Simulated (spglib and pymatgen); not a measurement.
An unreduced description of a crystal follows.

```xyz
21
Lattice="9.3152 0.0000 0.0000 13.9728 -8.0672 0.0000 4.6576 8.0672 -3.6719" Properties=species:S:1:pos:R:3 pbc="T T T"
Ca    12.1286    -1.7382    -1.4694
Ca    16.0289     2.9360    -3.3054
Ca    23.8481    -4.2057    -1.4694
Ca     8.9405     0.5457    -1.4694
Ca    10.6545     7.0623    -3.3054
Ca    17.8719    -3.3572    -1.4694
Ca    21.5728     1.5863    -3.3054
Cl    14.5330     6.5505    -3.3054
Cl    14.5329     1.1725    -1.4694
H      2.5755     2.9110    -1.4694
H     22.2510    -0.6660    -3.3054
H     19.2459     2.1252    -3.3054
H     11.2996     0.4464    -1.4694
H     16.9236     0.7086    -3.3054
H     20.1783    -3.7316    -1.4694
H     11.3513     4.7777    -3.3054
H     13.7392     3.4749    -3.3054
H     16.7783    -1.2646    -1.4694
H      8.0444     2.5915    -1.4694
H     14.3484    -1.9850    -1.4694
H     17.6591     4.6817    -3.3054
```

### Question
Determine the space group and list the independent atoms.

### Answer
Hexagonal, point group -6, Pearson symbol hP21; the primitive cell holds 21 atoms. Sites, in one of the equivalent choices of origin:

Space group P-6 (No. 174); a = 9.3152 Å, b = 9.3152 Å, c = 3.6719 Å, α = 90.00°, β = 90.00°, γ = 120.00°

| atom | site | symmetry | x | y | z |
|---|---|---|---|---|---|
| Ca | 1f | -6.. | 0.6667 | 0.3333 | 0.5000 |
| Ca | 3k | m.. | 0.0777 | 0.4385 | 0.5000 |
| Ca | 3j | m.. | 0.2699 | 0.2186 | 0.0000 |
| H | 3k | m.. | 0.3914 | 0.1759 | 0.5000 |
| H | 3k | m.. | 0.3021 | 0.3921 | 0.5000 |
| H | 3j | m.. | 0.5650 | 0.1181 | 0.0000 |
| H | 3j | m.. | 0.0575 | 0.2854 | 0.0000 |
| Cl | 1b | -6.. | 0.0000 | 0.0000 | 0.5000 |
| Cl | 1c | -6.. | 0.3333 | 0.6667 | 0.0000 |

Structure: Materials Project mp-984055, relaxed with DFT. By spglib and pymatgen, symprec 0.01 Å.
